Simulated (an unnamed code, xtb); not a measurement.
One start relaxed at several levels (xtb for GFN2-xTB, else the unnamed code in def2-TZVP with def2 ECPs; the unnamed code runs restricted): [ZrF2(CH3)]+, start shape: pyramidal, angles summing to 284°.

```xyz
7

Zr    -0.5408     1.3439     0.7104
F     -1.0285     1.9912    -1.4836
F     -2.5025     0.0983     0.9753
C      0.8662    -0.6440     0.0236
H      0.8278    -0.7601    -1.0596
H      1.8984    -0.4841     0.3349
H      0.4793    -1.5452     0.4991
```
Charge +1, spin multiplicity 1.

Bonds are judged by distance (1.2 times the sum of covalent radii, 1.32 for bridging hydrogen, 1.5 where pieces are held stiffly; atoms across a flat four-ring of two O, N, S or halogen bridges, and doubly bridged s-block atoms, are not joined).

```tsv
level	first stationary point	lowering from it (kcal/mol)	final structure	point group	C–Zr bonds (Å)	F–Zr bonds (Å)	C–H bonds (Å)	lowest mode (cm⁻¹)	rough cost (core-s, shared machine)
GFN2-xTB	minimum	0.0	same bonds, pyramidal, angles summing to 302°	Cs	2.206	1.843	1.111 to 1.126	76	-
PBE0-D3(BJ)	minimum	0.0	___	Cs	___	___	___	72	200
```

Estimate the withheld PBE0-D3(BJ) entries.


- PBE0-D3(BJ), final structure: same bonds, pyramidal, angles summing to 319°
- PBE0-D3(BJ), C–Zr bonds (Å): 2.126
- PBE0-D3(BJ), F–Zr bonds (Å): 1.841
- PBE0-D3(BJ), C–H bonds (Å): 1.098 to 1.099
